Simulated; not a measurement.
Job for the program: R-PBE/def2-TZVPP on C4H11N (SMILES CCCCN).

Input for the program:
```yaml
crystal:
  periodic: [false, false, false]
  atoms:
    - {symbol: C, position_ang: [2.34304439, 0.14410313, -0.03376739]}
    - {symbol: C, position_ang: [1.00861277, -0.59394708, -0.09331593]}
    - {symbol: C, position_ang: [-0.18800411, 0.30300602, 0.21488784]}
    - {symbol: C, position_ang: [-1.52755889, -0.43284587, 0.15832417]}
    - {symbol: N, position_ang: [-2.71540489, 0.37075365, 0.44280991]}
    - {symbol: H, position_ang: [2.51281621, 0.56857528, 0.95867592]}
    - {symbol: H, position_ang: [3.17901798, -0.52077466, -0.25872280]}
    - {symbol: H, position_ang: [2.36900969, 0.96673070, -0.75249776]}
    - {symbol: H, position_ang: [0.87962342, -1.03695839, -1.08630748]}
    - {symbol: H, position_ang: [1.02183063, -1.43110582, 0.61234440]}
    - {symbol: H, position_ang: [-0.06591416, 0.74672107, 1.21003587]}
    - {symbol: H, position_ang: [-0.21000969, 1.13982064, -0.49319201]}
    - {symbol: H, position_ang: [-1.65526303, -0.87772366, -0.83307947]}
    - {symbol: H, position_ang: [-1.51248395, -1.26792949, 0.86508105]}
    - {symbol: H, position_ang: [-2.78605045, 1.14235484, -0.21146192]}
    - {symbol: H, position_ang: [-2.65326589, 0.77921965, 1.36894611]}
basis:
  gaussian:
    orbitals: def2-TZVPP
hamiltonian:
  xc: {name: PBE}
scf: {lower_state_search: off}
```

It printed:

```
WARN dft: RAYON_NUM_THREADS=2 ignored (pool sized by the plan → 2); use --threads N
Functional definition: PBE
these checks for a lower state are left out or cut short: stability, starts, cluster_reference, orbital_swaps, neighbouring_geometries, increment
integrals: 0.24 GiB planned
1524 factors; their error is unknown
mean field: 1.89 GiB planned
mean field evaluation 1: about -5790.8815 eV, gradient 9.5e1 eV
mean field evaluation 2: about -5748.2357 eV, gradient 1.6e2 eV
mean field evaluation 4: about -5811.6636 eV, gradient 1.1e1 eV
mean field evaluation 8: about -5811.9196 eV, gradient 2.8e-1 eV
mean field evaluation 16: about -5811.8753 eV, gradient 7.9e-4 eV
mean field -5811.87527316 eV, -213.5824768581 hartree, gradient 2.1e-6 eV, S^2 0.000000; 0 other end points of the search recorded, 0 dependent functions left out
reference -5811.87532055 eV, -213.5824785996 hartree; 21, 21 occupied and 288, 288 virtual orbitals, 1524 factors
Total energy: -5811.87532055 eV, -213.5824785996 hartree
Checks for a lower state left out: stability, starts, cluster_reference, orbital_swaps, neighbouring_geometries, increment
```

The run converged.

Cost: about 4 core-seconds (a rough figure).
